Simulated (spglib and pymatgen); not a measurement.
Space group C2/m (No. 12); a = 11.068 Å, b = 7.220 Å, c = 7.145 Å, α = γ = 90.00°, β = 125.80°

```
atom  site  symmetry       x       y       z
----  ----  --------  ------  ------  ------
Co      2c       2/m  0.5000  0.5000  0.5000
H       4i         m  0.2694  0.0000  0.3210
H       4i         m  0.1913  0.0000  0.0504
H       8j         1  0.3898  0.1945  0.2318
H       8j         1  0.0457  0.2616  0.2808
Br      4i         m  0.2836  0.0000  0.6572
O       4i         m  0.2885  0.0000  0.2014
O       8j         1  0.0428  0.2014  0.7441
```

**Question.** Expand the sites to the full conventional cell.

**Answer.** 42 atoms, in fractional coordinates:

```csv
atom,x,y,z
Co,0.0000,0.0000,0.5000
Co,0.5000,0.5000,0.5000
H,0.2306,0.5000,0.6790
H,0.2694,0.0000,0.3210
H,0.7306,0.0000,0.6790
H,0.7694,0.5000,0.3210
H,0.1913,0.0000,0.0504
H,0.3087,0.5000,0.9496
H,0.6913,0.5000,0.0504
H,0.8087,0.0000,0.9496
H,0.1102,0.3055,0.7682
H,0.1102,0.6945,0.7682
H,0.3898,0.1945,0.2318
H,0.3898,0.8055,0.2318
H,0.6102,0.1945,0.7682
H,0.6102,0.8055,0.7682
H,0.8898,0.3055,0.2318
H,0.8898,0.6945,0.2318
H,0.0457,0.2616,0.2808
H,0.0457,0.7384,0.2808
H,0.4543,0.2384,0.7192
H,0.4543,0.7616,0.7192
H,0.5457,0.2384,0.2808
H,0.5457,0.7616,0.2808
H,0.9543,0.2616,0.7192
H,0.9543,0.7384,0.7192
Br,0.2164,0.5000,0.3428
Br,0.2836,0.0000,0.6572
Br,0.7164,0.0000,0.3428
Br,0.7836,0.5000,0.6572
O,0.2115,0.5000,0.7986
O,0.2885,0.0000,0.2014
O,0.7115,0.0000,0.7986
O,0.7885,0.5000,0.2014
O,0.0428,0.2014,0.7441
O,0.0428,0.7986,0.7441
O,0.4572,0.2986,0.2559
O,0.4572,0.7014,0.2559
O,0.5428,0.2986,0.7441
O,0.5428,0.7014,0.7441
O,0.9572,0.2014,0.2559
O,0.9572,0.7986,0.2559
```

Coordinates from mp-510271 of the Materials Project (computed, not measured). (spglib and pymatgen; tolerance 0.01 Å.)
